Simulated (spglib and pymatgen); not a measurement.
Tm₂Au structure problem

```yaml
crystal:
  lattice:
    - [6.98468, 0.00000, 0.00000]
    - [0.00000, 4.86858, 0.00000]
    - [0.00000, 0.00000, 8.73568]
  atoms:
    - { symbol: Tm, position: [0.85226, 0.25000, 0.91881] }
    - { symbol: Tm, position: [0.14774, 0.75000, 0.08119] }
    - { symbol: Tm, position: [0.64774, 0.75000, 0.41881] }
    - { symbol: Tm, position: [0.35226, 0.25000, 0.58119] }
    - { symbol: Tm, position: [0.48704, 0.25000, 0.17608] }
    - { symbol: Tm, position: [0.51296, 0.75000, 0.82392] }
    - { symbol: Tm, position: [0.01296, 0.75000, 0.67608] }
    - { symbol: Tm, position: [0.98704, 0.25000, 0.32392] }
    - { symbol: Au, position: [0.25690, 0.25000, 0.90282] }
    - { symbol: Au, position: [0.74310, 0.75000, 0.09718] }
    - { symbol: Au, position: [0.24310, 0.75000, 0.40282] }
    - { symbol: Au, position: [0.75690, 0.25000, 0.59718] }
```

**Question.** Convert this structure to an XYZ file.

**Answer.** 
```xyz
12
Lattice="6.9847 0.0000 0.0000 0.0000 4.8686 0.0000 0.0000 0.0000 8.7357" Properties=species:S:1:pos:R:3 pbc="T T T"
Tm     5.9528     1.2171     8.0264
Tm     1.0319     3.6514     0.7092
Tm     4.5243     3.6514     3.6586
Tm     2.4604     1.2171     5.0771
Tm     3.4018     1.2171     1.5382
Tm     3.5829     3.6514     7.1975
Tm     0.0905     3.6514     5.9060
Tm     6.8942     1.2171     2.8297
Au     1.7944     1.2171     7.8867
Au     5.1903     3.6514     0.8489
Au     1.6980     3.6514     3.5189
Au     5.2867     1.2171     5.2168
```

Structure: Materials Project mp-1095690, relaxed with DFT. Worked out with spglib and pymatgen to 0.01 Å.
